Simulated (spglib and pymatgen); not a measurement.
Simulated powder pattern, Cu Kα1, λ = 1.54056 Å (kinematic, ideal powder, no thermal factors, no anomalous dispersion; the 14 strongest lines at most, above 1 %, up to 2θ = 90°):

```json
[
 {"2θ (°)": "22.88", "I/Imax (%)": "24"},
 {"2θ (°)": "23.72", "I/Imax (%)": "18"},
 {"2θ (°)": "27.77", "I/Imax (%)": "89"},
 {"2θ (°)": "30.91", "I/Imax (%)": "100"},
 {"2θ (°)": "36.84", "I/Imax (%)": "46"},
 {"2θ (°)": "39.67", "I/Imax (%)": "49"},
 {"2θ (°)": "46.75", "I/Imax (%)": "12"},
 {"2θ (°)": "51.12", "I/Imax (%)": "48"},
 {"2θ (°)": "52.81", "I/Imax (%)": "25"},
 {"2θ (°)": "57.36", "I/Imax (%)": "16"},
 {"2θ (°)": "64.90", "I/Imax (%)": "16"},
 {"2θ (°)": "68.03", "I/Imax (%)": "23"},
 {"2θ (°)": "70.14", "I/Imax (%)": "13"},
 {"2θ (°)": "80.38", "I/Imax (%)": "13"}
]
```

Problem. Which structure gives this pattern?
(A) PbBrF, P4/nmm, origin choice 1 (No. 129), a = b = 4.1851 Å, c = 7.6623 Å, α = β = γ = 90.00°
(B) NaBrF4, I4/mcm (No. 140), a = b = 5.6860 Å, c = 10.3225 Å, α = β = γ = 90.00°
(C) SrBrF, P4/nmm, origin choice 1 (No. 129), a = b = 4.2239 Å, c = 7.3816 Å, α = β = γ = 90.00°
(D) BaBrF, P4/nmm, origin choice 1 (No. 129), a = b = 4.5399 Å, c = 7.4954 Å, α = β = γ = 90.00°

Solution. D, BaBrF, P4/nmm, origin choice 1 (No. 129), a = b = 4.5399 Å, c = 7.4954 Å, α = β = γ = 90.00°

Other candidates: NaBrF4, DFT-relaxed, Materials Project mp-1210052; SrBrF, DFT-relaxed, Materials Project mp-23024; PbBrF, DFT-relaxed, Materials Project mp-23008.

The structure is the DFT-relaxed one (GGA, GGA+U or r2SCAN) of Materials Project entry mp-23070. By spglib and pymatgen, symprec 0.01 Å.
